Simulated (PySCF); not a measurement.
Gas-phase reaction: 2 (CH₃)₃N → 2 NH₃ + 3 C₂H₂ (acetylene) + 3 H₂

Computed with PySCF and rigid-rotor harmonic-oscillator thermochemistry at 1 bar. † marks an energy on the PBE0/def2-TZVP geometry and frequencies; other levels use their own. MP2 and CCSD(T) freeze the core. 6-31G* has spherical d functions here. All species are closed-shell singlets. MP2 isn't extrapolated to the basis-set limit; its ΔH°(298 K) is 735.7 kJ in def2-SVP and 656.2 kJ in def2-TZVPP. CCSD(T) isn't extrapolated to the basis-set limit. The harmonic model lacks anharmonicity and excited electronic states, which grow with temperature; levels with a mode under 35 cm⁻¹ are left out. Internal rotation in (CH₃)₃N is treated as a harmonic vibration of one conformer, which makes the entropy rough.

ΔH° and ΔS° at 298 K: CCSD(T)/def2-SVP† 739 kJ, 801 J/K; HF/6-31G* 756 kJ, 799 J/K; MP2/def2-SVP† 736 kJ, 801 J/K; PBE/def2-SVP 836 kJ, 802 J/K; PBE0/def2-TZVP 773 kJ, 801 J/K; r2SCAN/def2-TZVP† 727 kJ, 801 J/K.

Problem. With the heat capacities included, give log10 K (1 bar) at 500, 600, 800, 1200, 2000 K from CCSD(T)/def2-SVP†, HF/6-31G*, MP2/def2-SVP†, PBE/def2-SVP, PBE0/def2-TZVP, r2SCAN/def2-TZVP†.

Solution. 
```
T (K)  CCSD(T)/def2-SVP†  HF/6-31G*  MP2/def2-SVP†  PBE/def2-SVP  PBE0/def2-TZVP  r2SCAN/def2-TZVP†
-----  -----------------  ---------  -------------  ------------  --------------  -----------------
500                -34.8      -36.6          -34.4         -44.8           -38.3              -33.5
600                -21.6      -23.1          -21.3         -29.9           -24.5              -20.5
800                 -4.9       -6.1           -4.7         -11.3            -7.1               -4.1
1200                11.7       11.0           11.8           7.3            10.2               12.2
2000                24.5       24.2           24.6          21.8            23.6               24.8
```
